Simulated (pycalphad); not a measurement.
All values are pycalphad results on the COST 507 light-alloy database (1999) (1 atm), not direct measurements. The database dates from 1999; later assessments differ in places, in temperatures and in the compounds included. Amounts are mole fractions of atoms. Diffusion is slow at the low end, where real alloys seldom reach equilibrium.

**Question.** Give the equilibrium state of Al-2.796Fe-1.276Mn (wt.%) at 602 °C.

**Answer.** fcc, fraction 0.889, with 0.02 Fe, 0.20 Mn wt.%; AL6MN, fraction 0.074, with 14.4 Fe, 11.2 Mn wt.%; AL13FE4, fraction 0.037, with 35.2 Fe, 3.9 Mn wt.%.

**Question.** Give the equilibrium state of Al-2.796Fe-1.276Mn (wt.%) at 227 °C.

**Answer.** 
```
T = 500.00 K, P = 101325 Pa, N = 1 mol of atoms
G = -17842 J/mol, H = 2577 J/mol, S = 40.84 J/(mol K)  (SER reference)
chemical potentials (J/mol): Al -15579, Fe -126277, Mn -130574
phase             fraction      x(Al)      x(Fe)      x(Mn)
FCC_A1              0.8586     1.0000   4.96e-08   8.81e-08
AL6MN               0.1414     0.8571     0.0976     0.0453
```

Database names, with the compositions (at.%) that they take in these runs: AL13FE4: Al 76 Fe 21 Mn 1-3; AL6MN: Al 86 Fe 7-10 Mn 5-7. FCC_A1 is fcc.
